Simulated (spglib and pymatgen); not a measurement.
# Dy$_{5}$Tl$_{3}$ in P6₃/mcm

Space group P6₃/mcm (No. 193); a = b = 8.9552 Å, c = 6.6471 Å, α = β = 90.00°, γ = 120.00°

```json
[
 {"atom": "Dy", "site": "4d", "symmetry": "3.2", "x": "0.3333", "y": "0.6667", "z": "0.0000"},
 {"atom": "Dy", "site": "6g", "symmetry": "m2m", "x": "0.2364", "y": "0.2364", "z": "0.7500"},
 {"atom": "Tl", "site": "6g", "symmetry": "m2m", "x": "0.4028", "y": "0.4028", "z": "0.2500"}
]
```

Q: How many optical modes are there at Γ, of which symmetry, and which show in IR and Raman spectra?

A: Point group 6/mmm, 16 atoms in the primitive cell, 48 modes. Γ = 2A1g + 3A2g + B1g + 2B2g + 3E1g + 5E2g + 3A2u + 3B1u + 2B2u + 5E1u + 3E2u. Acoustic: A2u + E1u. IR active: 2A2u + 4E1u. Raman active: 2A1g + 3E1g + 5E2g. Silent: 3A2g + B1g + 2B2g + 3B1u + 2B2u + 3E2u. (Labels as in phonopy's character tables, standard setting.)

Coordinates from mp-1181553 of the Materials Project (computed, not measured). (spglib and pymatgen; tolerance 0.01 Å.)
